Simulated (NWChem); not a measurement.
# C2H7NOSi; SMILES O[SiH]1CNC1

```xyz
12

O      0.0189    -1.8083    -0.7942
Si    -0.0865    -0.5992     0.3713
C      1.1754     0.7990     0.1134
N      0.0721     1.5619    -0.5060
C     -1.1666     0.9305    -0.0098
H     -0.4615    -2.6269    -0.5848
H     -0.2377    -1.2446     1.7295
H      1.5617     1.2041     1.0844
H      2.0450     0.6315    -0.5588
H      0.1244     2.5824    -0.4018
H     -1.9797     0.8746    -0.7663
H     -1.5966     1.3744     0.9260
```
Atoms are numbered in this order, from 1.

Program: NWChem. Structure relaxed at the PBE-D3(BJ)/def2-SVP level. Not confirmed as a minimum by frequencies. Level: PBE0/def2-SVP with SMD (1 M gas to 1 M solution), gas-phase geometry. Reactions with the solvent are ignored.

Task: Order these by “dipole in solution (D)”, lowest first: ethylene glycol; cyclohexane; chloroform.

Result: cyclohexane (2.09), chloroform (2.29), ethylene glycol (2.53)
